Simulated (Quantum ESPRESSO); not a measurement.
CsHgF3, space group P4/mmm (No. 123):

```
CELL_PARAMETERS angstrom
      4.64140     0.00000     0.00000
      0.00000     4.64140     0.00000
      0.00000     0.00000     4.50354
ATOMIC_POSITIONS crystal
  Cs 0.00000 0.00000 0.00000
  Hg 0.50000 0.50000 0.50000
  F  0.00000 0.50000 0.50000
  F  0.50000 0.00000 0.50000
  F  0.50000 0.50000 0.00000
```
The cell was made here from a computed Materials Project entry: strained by -2 % along the cube axis and by +1 % across it, atoms relaxed (PBE without dispersion, pw.x of a modified build of Quantum ESPRESSO, symmetry kept). The parent is CsHgF3 in Pm-3m; whether this form has been observed was not checked. Stability against distortions was not tested.

| site | Wyckoff letter | site symmetry |
|---|---|---|
| Cs | a | 4/mmm |
| Hg | d | 4/mmm |
| F1 | e | mmm |
| F2 | c | 4/mmm |

Cores are frozen. Against all-electron runs on small test molecules, this scheme's |Vzz| missed by −6 to +4 % (−29 % in KF) on F. Cs, Hg had no test against all-electron runs. Spin–orbit coupling is left out, a limit on Cs, Hg.

**Question.** Where does symmetry force the field gradient to vanish or to be axial, and what does a PBE PAW density (pw.x of Quantum ESPRESSO, JTH datasets) with the all-electron reconstruction of Petrilli and co-workers give?

**Answer.** 
```csv
site,by symmetry,Vzz (a.u.),η_Q
Cs,"axial, η = 0 (an axis of order 3 or more)",-0.038,0.00
Hg,"axial, η = 0 (an axis of order 3 or more)",-0.544,0.00
F1,η is free,1.306,0.01
F2,"axial, η = 0 (an axis of order 3 or more)",1.464,0.00
```
